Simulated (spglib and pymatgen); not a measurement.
## SmGa4Co: a form to analyse

```cif
data_Co4Ga16Sm4
_chemical_formula_sum 'Sm4 Ga16 Co4'
_space_group_name_H-M_alt 'Cmcm'
_space_group_IT_number 63
_space_group_name_Hall '-C 2c 2'
_cell_length_a 4.10060
_cell_length_b 15.64669
_cell_length_c 6.40446
_cell_angle_alpha 90.000
_cell_angle_beta 90.000
_cell_angle_gamma 90.000
loop_
_atom_site_label
_atom_site_type_symbol
_atom_site_symmetry_multiplicity
_atom_site_Wyckoff_symbol
_atom_site_fract_x
_atom_site_fract_y
_atom_site_fract_z
_atom_site_occupancy
Sm1 Sm 4 c 0.00000 0.11581 0.75000 1
Ga1 Ga 8 f 0.00000 0.69043 0.05167 1
Ga2 Ga 4 c 0.00000 0.07599 0.25000 1
Ga3 Ga 4 b 0.00000 0.50000 0.00000 1
Co1 Co 4 c 0.00000 0.22278 0.25000 1
```

Problem. Which lines does a powder of this crystal give with Fe Kα radiation (λ = 1.93735 Å)?

Solution. Simulated powder pattern, Fe Kα, λ = 1.93735 Å (kinematic, ideal powder, no thermal factors, no anomalous dispersion; the 30 strongest lines at most, above 1 %, up to 2θ = 90°):

```json
[
 {"2θ (°)": "14.23", "d (Å)": "7.823", "I/Imax (%)": "5.7", "hkl": "(020)"},
 {"2θ (°)": "22.54", "d (Å)": "4.956", "I/Imax (%)": "3.6", "hkl": "(021)"},
 {"2θ (°)": "28.27", "d (Å)": "3.967", "I/Imax (%)": "6.7", "hkl": "(110)"},
 {"2θ (°)": "33.39", "d (Å)": "3.372", "I/Imax (%)": "5.5", "hkl": "(111)"},
 {"2θ (°)": "33.74", "d (Å)": "3.338", "I/Imax (%)": "3.2", "hkl": "(041)"},
 {"2θ (°)": "35.22", "d (Å)": "3.202", "I/Imax (%)": "4.9", "hkl": "(002)"},
 {"2θ (°)": "39.32", "d (Å)": "2.879", "I/Imax (%)": "11", "hkl": "(131)"},
 {"2θ (°)": "45.76", "d (Å)": "2.492", "I/Imax (%)": "100", "hkl": "(112)"},
 {"2θ (°)": "45.83", "d (Å)": "2.488", "I/Imax (%)": "67", "hkl": "(150)"},
 {"2θ (°)": "46.03", "d (Å)": "2.478", "I/Imax (%)": "22", "hkl": "(042)"},
 {"2θ (°)": "47.29", "d (Å)": "2.415", "I/Imax (%)": "31", "hkl": "(061)"},
 {"2θ (°)": "49.38", "d (Å)": "2.319", "I/Imax (%)": "27", "hkl": "(151)"},
 {"2θ (°)": "50.48", "d (Å)": "2.272", "I/Imax (%)": "16", "hkl": "(132)"},
 {"2θ (°)": "56.11", "d (Å)": "2.060", "I/Imax (%)": "6.9", "hkl": "(023)"},
 {"2θ (°)": "56.39", "d (Å)": "2.050", "I/Imax (%)": "38", "hkl": "(200)"},
 {"2θ (°)": "57.25", "d (Å)": "2.022", "I/Imax (%)": "26", "hkl": "(062)"},
 {"2θ (°)": "62.03", "d (Å)": "1.880", "I/Imax (%)": "5.2", "hkl": "(113)"},
 {"2θ (°)": "62.25", "d (Å)": "1.874", "I/Imax (%)": "3.1", "hkl": "(043)"},
 {"2θ (°)": "65.94", "d (Å)": "1.780", "I/Imax (%)": "9.2", "hkl": "(133)"},
 {"2θ (°)": "73.44", "d (Å)": "1.620", "I/Imax (%)": "4.4", "hkl": "(153)"},
 {"2θ (°)": "74.46", "d (Å)": "1.601", "I/Imax (%)": "11", "hkl": "(004)"},
 {"2θ (°)": "75.65", "d (Å)": "1.580", "I/Imax (%)": "11", "hkl": "(242)"},
 {"2θ (°)": "76.50", "d (Å)": "1.565", "I/Imax (%)": "5.2", "hkl": "(0 10 0)"},
 {"2θ (°)": "76.59", "d (Å)": "1.563", "I/Imax (%)": "16", "hkl": "(261)"},
 {"2θ (°)": "79.18", "d (Å)": "1.520", "I/Imax (%)": "3.2", "hkl": "(0 10 1)"},
 {"2θ (°)": "83.62", "d (Å)": "1.453", "I/Imax (%)": "4.8", "hkl": "(223)"},
 {"2θ (°)": "84.20", "d (Å)": "1.445", "I/Imax (%)": "8.8", "hkl": "(173)"},
 {"2θ (°)": "84.57", "d (Å)": "1.440", "I/Imax (%)": "18", "hkl": "(262)"},
 {"2θ (°)": "84.99", "d (Å)": "1.434", "I/Imax (%)": "4.1", "hkl": "(134)"},
 {"2θ (°)": "85.15", "d (Å)": "1.432", "I/Imax (%)": "9.7", "hkl": "(192)"}
]
```

Structure: Materials Project mp-22131, relaxed with DFT. Analysis: spglib and pymatgen, 0.01 Å.
